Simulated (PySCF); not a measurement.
Al(H)2(iPr) (C3H9Al), SMILES [CH](C)([AlH2])C.

Coordinates come from a PBE0-D3(BJ)/def2-SVP optimisation.

Calculation: PBE/def2-TZVP in PySCF.

The molecule is in vacuum.

Computed frontier levels, gap, dipole moment and polarisability:
```
Quantity                                                                                                       Result
---------------------------------------------------------------------------------------------  ----------------------
highest occupied level                                                                                       -5.97 eV
lowest empty level                                                                                           -2.15 eV
orbital gap                                                                                                   3.82 eV
dipole moment                                                                                                  0.74 D
quadrupole, principal values (traceless, Buckingham form, about the centre of nuclear charge)  -4.41, -2.94, 7.35 D·Å
mean static polarisability                                                                      68.4 bohr³ (10.13 Å³)
polarisability, principal values                                                               56.2, 70.4, 78.5 bohr³
```
